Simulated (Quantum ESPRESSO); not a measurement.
Field gradients of K2LiTlF6 from the PAW reconstruction of the field gradient on a scalar-relativistic PBE ground state (a modified build of Quantum ESPRESSO, JTH datasets), 22.5 Ha, k-mesh 5×5×5 through Γ:

```xyz
10
Lattice="0.0000 4.2648 4.2648 4.2648 0.0000 4.2648 4.2648 4.2648 0.0000" Properties=species:S:1:pos:R:3 pbc="T T T"
K      6.3971     6.3971     6.3971
K      2.1324     2.1324     2.1324
Li     4.2648     4.2648     4.2648
Tl     0.0000     0.0000     0.0000
F      2.1897     4.2648     4.2648
F      6.3398     4.2648     4.2648
F      4.2648     2.1897     4.2648
F      4.2648     6.3398     4.2648
F      4.2648     4.2648     2.1897
F      4.2648     4.2648     6.3398
```
The geometry is a computed Materials Project entry, not a measured one. It is K2LiTlF6 in Fm-3m; whether this form has been observed was not checked. Stability against distortions was not tested.

Vzz is the sum of three terms, each taken along its main axis: the smooth valence density, the ions (nucleus and frozen core) with the augmentation charges of all other spheres, and the all-electron minus smooth density in the atom's own sphere. The split hangs on the datasets.  Cores are frozen. Against all-electron runs on small test molecules, this scheme's |Vzz| missed by −6 to +4 % (−29 % in KF) on F.

```tsv
site	smooth valence density	ions and other spheres	own sphere	Vzz (a.u.)
F (atoms 5, 6, 7, 8, 9, 10)	0.025	0.166	…	…
```

Complete the blanks.


- F (atoms 5, 6, 7, 8, 9, 10), own sphere: 0.893
- F (atoms 5, 6, 7, 8, 9, 10), Vzz (a.u.): 1.085
